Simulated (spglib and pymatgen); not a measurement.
**Rb3ScI6: one structure**

This cell was written in a non-standard basis with a shifted origin.

```
Rb3ScI6
1.0
   -0.37297     8.90332     1.26370
   -1.35911    12.23259     9.56722
    7.75661    -3.88366    -2.39942
I Rb Sc
6 3 1
Direct
  0.70169   0.11135   0.65834
  0.61049   0.65695   0.11274
  0.70169   0.11135   0.11274
  0.15609   0.11135   0.11274
  0.61049   0.65695   0.65834
  0.15609   0.65695   0.65834
  0.15609   0.63415   0.13554
  0.15609   0.38415   0.38554
  0.15609   0.13415   0.63554
  0.15609   0.88415   0.88554
```

Question: Determine the space group and list the independent atoms.

Answer: Cubic, point group m-3m, Pearson symbol cF40; the primitive cell holds 10 atoms. Sites, in one of the equivalent choices of origin:

Space group Fm-3m (No. 225); a = 12.7283 Å, b = 12.7283 Å, c = 12.7283 Å, α = 90.00°, β = 90.00°, γ = 90.00°

```tsv
atom	site	symmetry	x	y	z
Rb	8c	-43m	0.2500	0.2500	0.2500
Rb	4b	m-3m	0.5000	0.5000	0.5000
Sc	4a	m-3m	0.0000	0.0000	0.0000
I	24e	4m.m	0.0000	0.0000	0.2272
```

Coordinates from mp-1114154 of the Materials Project (computed, not measured). (spglib and pymatgen; tolerance 0.01 Å.)
